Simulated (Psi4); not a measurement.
Psi4 input (wB97X-D/6-311+G**):

```
memory 1500 MB

molecule {
1 2
Si   -1.11901069   -0.04750301   -0.00875734
Si    1.11901069    0.04750301    0.00875734
H    -1.90581673    1.18910976   -0.10200097
H    -1.79955138   -1.34640597    0.07300289
H     1.90581673   -1.18910976    0.10200097
H     1.79955138    1.34640597   -0.07300289
symmetry c1
no_reorient
no_com
}

set {
  basis 6-311+G**
  reference uks
  scf_type pk
  dft_radial_points 99
  dft_spherical_points 590
  e_convergence 1e-8
  d_convergence 1e-7
  maxiter 150
}

e = energy('wb97x-d')
print_out(f'\nFINAL {e:.10f} DIPOLE {variable("CURRENT DIPOLE")[0]:.6f} {variable("CURRENT DIPOLE")[1]:.6f} {variable("CURRENT DIPOLE")[2]:.6f}\n')
```

From the last part of the output:

```
  HONO-1 :   15  A 1.9995258
  HONO-0 :   16  A 1.0000000
  LUNO+0 :   17  A 0.0004742
  LUNO+1 :   18  A 0.0004613
  LUNO+2 :   19  A 0.0001413
  LUNO+3 :   20  A 0.0000589

Computation Completed

Properties will be evaluated at   0.000000,   0.000000,   0.000000 [a0]

Properties computed using the SCF density matrix

 Multipole Moments:

 ------------------------------------------------------------------------------------
     Multipole            Electronic (a.u.)      Nuclear  (a.u.)        Total (a.u.)
 ------------------------------------------------------------------------------------

 L = 1.  Multiply by 2.5417464519 to convert [e a0] to [Debye]
 Dipole X            :         -0.0000000            0.0000000           -0.0000000
 Dipole Y            :          0.0000000            0.0000000            0.0000000
 Dipole Z            :         -0.0000000            0.0000000           -0.0000000
 Magnitude           :                                                    0.0000000

 ------------------------------------------------------------------------------------

FINAL -581.0288820498 DIPOLE -0.000000 0.000000 -0.000000

*** Psi4 exiting successfully. Buy a developer a beer!
```

The dipole moment of an ion depends on the origin.
